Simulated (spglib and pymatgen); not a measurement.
Sr₂IrO₄ structure problem

```
Sr2IrO4
1.0
   -1.95802     1.95802     6.32017
    1.95802    -1.95802     6.32017
    1.95802     1.95802    -6.32017
Sr Ir O
2 1 4
Direct
  0.64586   0.64586   0.00000
  0.35414   0.35414   0.00000
  0.00000   0.00000   0.00000
  0.00000   0.50000   0.50000
  0.50000   0.00000   0.50000
  0.83741   0.83741   0.00000
  0.16259   0.16259   0.00000
```

### Question
Give the reciprocal lattice vectors (with 2π) and the volume of the Brillouin zone.

### Answer
rows in 1/Å:
```
0.0000  1.6045  0.4971
1.6045  0.0000  0.4971
1.6045  1.6045  0.0000
```

Zone volume 2.559 Å⁻³.

### Question
How many irreducible k-points remain of a Γ-centred 8×8×8 mesh, with time reversal?

### Answer
59 of 512.

Structure: Materials Project mp-10254, relaxed with DFT. By spglib and pymatgen, symprec 0.01 Å.
